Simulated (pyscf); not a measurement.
A first-order saddle from PySCF, ωB97X-D3(BJ)/def2-SVP:

```xyz
16

Al     1.2084     1.0687     1.1128
O     -0.4766     1.1288     0.9054
C     -1.7209    -0.1680     0.1204
C     -2.5753     0.8782    -0.3119
C     -0.8342    -0.9195    -0.8225
O      2.2455     2.4116     1.2776
O      1.9252    -0.4824     1.0949
H     -1.9189    -0.6497     1.0832
H     -1.5163     1.5157     0.2747
H     -2.6299     1.0768    -1.3885
H     -3.4832     1.0770     0.2669
H      0.0587    -1.3217    -0.3241
H     -0.5299    -0.2750    -1.6610
H     -1.4194    -1.7584    -1.2386
H      1.9476     3.3227     1.3077
H      2.8684    -0.6240     1.1980
```

Surface: singlet, charge 0. Lowest wavenumbers (cm⁻¹): 2028i, 34, 56, 93, 197.

Task: Name the species on either side of this saddle.

Result: H₃C–CH(CH₃)–O–Al(OH)–OH ⇌ HO–Al(OH)–OH + propene (H₂C=CH–CH₃), an elimination read from left to right: C–O, C–H broken and H–O formed. At ωB97M-D3(BJ)/def2-TZVP it lies +2.89 eV from the left side and +2.17 eV from the right (each side as separated species at their lowest minima found). On the product side the descent ends in a complex (not fully relaxed), 0.18 eV under the separated species and 2.36 eV under the saddle at ωB97X-D3(BJ)/def2-TZVP. At ωB97X-D3(BJ)/def2-TZVP the barrier from the zero used here is 3.04 eV. One saddle was located; it need not be the lowest between these sides.
